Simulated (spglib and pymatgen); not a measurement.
Space group C2/c (No. 15); a = 15.2143 Å, b = 5.9913 Å, c = 10.2785 Å, α = γ = 90.00°, β = 102.99°

```tsv
atom	site	symmetry	x	y	z
K	4e	2	0.0000	0.2371	0.7500
K	8f	1	0.1947	0.2643	0.1516
Se	8f	1	0.1145	0.2242	0.4623
O	8f	1	0.1587	0.0073	0.3988
O	8f	1	0.0001	0.1837	0.4341
O	8f	1	0.3452	0.2512	0.3738
O	8f	1	0.1272	0.4609	0.3823
```

Primitive lattice vectors (Å):
```
 7.6072  -2.9957   0.0000
 7.6072   2.9957   0.0000
-2.3110   0.0000  10.0153
```

**Question.** Give the reciprocal lattice vectors (with 2π) and the volume of the Brillouin zone.

**Answer.** rows in 1/Å:
```
 0.4130  -1.0487   0.0953
 0.4130   1.0487   0.0953
 0.0000   0.0000   0.6274
```

Zone volume 0.5434 Å⁻³.

**Question.** How many irreducible k-points remain of a Γ-centred 6×6×4 mesh, with time reversal?

**Answer.** 47 of 144.

Coordinates from mp-721956 of the Materials Project (computed, not measured). Analysis: spglib and pymatgen, 0.01 Å.
